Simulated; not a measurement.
**Variants of one calculation on Cs2WO2F4 (C2/m, 9 atoms in the cell)**

```yaml
crystal:
  lattice:
    - [5.43398, -3.05036, 0.00000]
    - [5.43398, 3.05036, 0.00000]
    - [-0.11782, 0.00000, 4.88186]
  atoms:
    - { symbol: Cs, position: [0.67500, 0.67500, 0.30398] }
    - { symbol: Cs, position: [0.32500, 0.32500, 0.69602] }
    - { symbol: W, position: [0.00000, 0.00000, 0.00000] }
    - { symbol: O, position: [0.85880, 0.85880, 0.80570] }
    - { symbol: O, position: [0.14120, 0.14120, 0.19430] }
    - { symbol: F, position: [0.28932, 0.84032, 0.77377] }
    - { symbol: F, position: [0.71068, 0.15968, 0.22623] }
    - { symbol: F, position: [0.15968, 0.71068, 0.22623] }
    - { symbol: F, position: [0.84032, 0.28932, 0.77377] }
```

Base run A: HSE06, default PAW files made with PBE, self-consistent single point.

Its settings: basis.ecutwfc = 30.9 Ry; kpoints.mp_grid.grid = 2 2 3; hamiltonian.xc = hse06; hamiltonian.pseudopotentials = {kind: paw} (the program's default PAW files); scf.occupations.method = fixed.

The starting cell comes from a database of computed structures (which also holds hypothetical and non-ambient phases and stackings), without a prior relaxation at this level. Its lattice was rescaled by a random factor within 2.5 % of one. Spin-orbit coupling is off. In the base run, with a pressure of about 4 GPa the cell is away from its equilibrium volume at this level. The program's pressure includes its estimate of the finite-basis (Pulay) stress.

ΔF is the free energy per atom less that of run A. A dash stands where there is no value to compare (another energy zero or no entropy term, no result, no spin, no clean gap, or a mesh too coarse for one). Absolute energies have different zeros for different potentials, functionals, Hubbard and dispersion terms and are not compared across them.

Runs F sample the zone with one or two k-points, far too few for so small a cell.

Runs:
- B: hamiltonian.xc: hse06 → pbesol [PBEsol]
- C: hamiltonian.xc: hse06 → pbe0 [PBE0]
- D: kpoints.mp_grid.grid: 2 2 3 → 2 2 2
- E: kpoints.mp_grid.grid: 2 2 3 → 3 3 3
- F: kpoints.mp_grid.grid: 2 2 3 → 1 1 1; kpoints.mp_grid.shift: default → 0.5 0.5 0.5
- G: scf.convergence.dr2_threshold: default (1e-07 eV) → 0.001 eV
- H: scf.mixing.algorithm: default (the program chose MSR1) → broyden
- I: scf.mixing.algorithm: default (the program chose MSR1) → broyden; scf.mixing.beta: default → 0.05

| run | ΔF (meV/atom) | pressure (GPa) | largest force (eV/Å) | gap on the mesh (eV) | k-points | rough core time (s) |
|---|---|---|---|---|---|---|
| A | 0.00 | 4.39 | 0.663 | 4.281 | 6 | 80 |
| B | – | 4.31 | 1.522 | 2.529 | 6 | 3 |
| C | – | 4.35 | 0.671 | 5.063 | 6 | 70 |
| D | 0.50 | 4.40 | 0.660 | 4.265 | 6 | 60 |
| E | -0.52 | 4.38 | 0.669 | 4.274 | 10 | 100 |
| F | -33.9 | 3.80 | 0.523 | 4.393 | 1 | 10 |
| G | 0.00 | 4.39 | 0.663 | 4.281 | 6 | 70 |
| H | 0.00 | 4.39 | 0.663 | 4.281 | 6 | 90 |
| I | 0.00 | 4.39 | 0.663 | 4.281 | 6 | 70 |

Run F against A: The free energy falls by 33.9 meV/atom, the pressure goes from 4.39 to 3.80 GPa, the largest force goes from 0.663 to 0.523 eV/Å and the gap on the mesh goes from 4.281 to 4.393 eV.

Run C against A: The pressure moves little (4.39 to 4.35 GPa), the largest force moves little (0.663 to 0.671 eV/Å) and the gap on the mesh goes from 4.281 to 5.063 eV.

Run B against A: The pressure stays near 4.31 GPa while the yy stress (positive for compression) goes from 4.11 to 3.19 GPa, the largest force goes from 0.663 to 1.522 eV/Å and the gap on the mesh goes from 4.281 to 2.529 eV.

Keys are those of the program.
